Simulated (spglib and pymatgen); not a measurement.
A powder of SmRh$_{2}$ is cubic.

Simulated powder pattern, Cu Kα, λ = 1.54184 Å (kinematic, ideal powder, no thermal factors, no anomalous dispersion; the 18 strongest lines at most, above 1 %, up to 2θ = 90°):

| 2θ (°) | I/Imax (%) |
|---|---|
| 33.51 | 39 |
| 39.51 | 100 |
| 41.35 | 29 |
| 48.12 | 1.1 |
| 59.91 | 15 |
| 63.96 | 31 |
| 70.42 | 25 |
| 80.27 | 6.3 |
| 83.88 | 11 |
| 85.07 | 10 |

Task: Assign Miller indices and find the cell.

Result: With 1/d² = (h² + k² + l²)/a², the values of sin²θ stand in the ratios 8 : 11 : 12 : 16 : 24 : 27 : 32 : 40 : 43 : 44. Centring F, a = 7.5639 Å, b = 7.5639 Å, c = 7.5639 Å, α = 90.00°, β = 90.00°, γ = 90.00°. Lines: 33.51° (220), 39.51° (311), 41.35° (222), 48.12° (400), 59.91° (422), 63.96° (511)+(333), 70.42° (440), 80.27° (620), 83.88° (533), 85.07° (622). The structure behind the pattern has space group Fd-3m, origin choice 1 (No. 227); the lines alone need not fix it.

Coordinates from mp-840 of the Materials Project (computed, not measured). Analysis: spglib and pymatgen, 0.01 Å.
